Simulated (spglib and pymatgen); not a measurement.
```yaml
crystal:
  lattice:
    - [7.04075, 0.00000, 0.00000]
    - [0.00000, 4.70729, 0.00000]
    - [0.00000, 0.00000, 8.66975]
  atoms:
    - { symbol: Er, position: [0.64334, 0.25000, 0.91932] }
    - { symbol: Er, position: [0.35666, 0.75000, 0.08068] }
    - { symbol: Er, position: [0.85666, 0.75000, 0.41932] }
    - { symbol: Er, position: [0.14334, 0.25000, 0.58068] }
    - { symbol: Er, position: [0.50920, 0.25000, 0.33301] }
    - { symbol: Er, position: [0.49080, 0.75000, 0.66699] }
    - { symbol: Er, position: [0.99080, 0.75000, 0.83301] }
    - { symbol: Er, position: [0.00920, 0.25000, 0.16699] }
    - { symbol: Pt, position: [0.24122, 0.25000, 0.90741] }
    - { symbol: Pt, position: [0.75878, 0.75000, 0.09259] }
    - { symbol: Pt, position: [0.25878, 0.75000, 0.40741] }
    - { symbol: Pt, position: [0.74122, 0.25000, 0.59259] }
```

**Question.** Compute the reciprocal basis b1, b2, b3 (a_i·b_j = 2π δ_ij).

**Answer.** rows in 1/Å:
```
0.8924  0.0000  0.0000
0.0000  1.3348  0.0000
0.0000  0.0000  0.7247
```

Zone volume 0.8633 Å⁻³.

**Question.** Reduce the Γ-centred 5×7×4 Monkhorst–Pack mesh by symmetry and time reversal: how many points are left?

**Answer.** 36 of 140.

The structure is the DFT-relaxed one (GGA, GGA+U or r2SCAN) of Materials Project entry mp-30610. (spglib and pymatgen; tolerance 0.01 Å.)
